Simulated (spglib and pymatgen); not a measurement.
## CaIrO$_{3}$ in Cmcm

```cif
data_Ca4Ir4O12
_chemical_formula_sum 'Ca4 Ir4 O12'
_space_group_name_H-M_alt 'Cmcm'
_space_group_IT_number 63
_space_group_name_Hall '-C 2c 2'
_cell_length_a 3.18200
_cell_length_b 9.79777
_cell_length_c 7.32723
_cell_angle_alpha 90.000
_cell_angle_beta 90.000
_cell_angle_gamma 90.000
loop_
_atom_site_label
_atom_site_type_symbol
_atom_site_symmetry_multiplicity
_atom_site_Wyckoff_symbol
_atom_site_fract_x
_atom_site_fract_y
_atom_site_fract_z
_atom_site_occupancy
Ca1 Ca 4 c 0.00000 0.25174 0.25000 1
Ir1 Ir 4 b 0.00000 0.50000 0.00000 1
O1 O 8 f 0.00000 0.12532 0.55138 1
O2 O 4 c 0.00000 0.57978 0.25000 1
```

Question: Do the factor-group analysis of the Γ-point phonons.

Answer: Point group mmm, 10 atoms in the primitive cell, 30 modes. Γ = 4Ag + 3B1g + B2g + 4B3g + 2Au + 6B1u + 6B2u + 4B3u. Acoustic: B1u + B2u + B3u. IR active: 5B1u + 5B2u + 3B3u. Raman active: 4Ag + 3B1g + B2g + 4B3g. Silent: 2Au. (Labels as in phonopy's character tables, standard setting.)

Structure: Materials Project mp-4243, relaxed with DFT. (spglib and pymatgen; tolerance 0.01 Å.)
